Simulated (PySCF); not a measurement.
Gas-phase reaction: SiCl₄ + 2 SiCl ⇌ 3 SiCl₂

Energies from PySCF (xtb for GFN2), thermal terms from the rigid-rotor harmonic-oscillator model, ideal gas at 1 bar. The comparison is the NASA 1993 polynomial table, which mixes measured and estimated data. After a fit of one offset per element over all species, the range-separated, M06-2X, PBE0/def2-QZVP and CCSD(T)/def2-TZVPP enthalpies, where run, lie to one side of the table for SiCl (-55 kJ/mol): a fault of the table's entry, another state or a shared error of the levels is possible; this was not checked at source. † marks an energy on the PBE0/def2-TZVP geometry and frequencies; other levels use their own. Open shells (unrestricted): SiCl (multiplicity 2); the rest are closed-shell singlets. GFN2 has no spin-polarisation term. Spin-orbit splitting is ignored; it lowers the true energy and changes the entropy of SiCl. For this reaction the table lies outside the span of B3LYP, CCSD(T), M06-2X, MP2, PBE0, r2SCAN, ωB97M-V, ωB97X-V in their largest bases here; which side is off was not settled. The table's entry may be an old estimate for SiCl₄, SiCl, SiCl₂ (not checked at source).

ωB97X-V/def2-TZVP† gives ΔH°(298 K) = -120.8 kJ.

### Question
What does GFN2-xTB give, and where does the table lie?

### Answer
GFN2-xTB: -200.4 kJ. Table: -239.8 kJ.
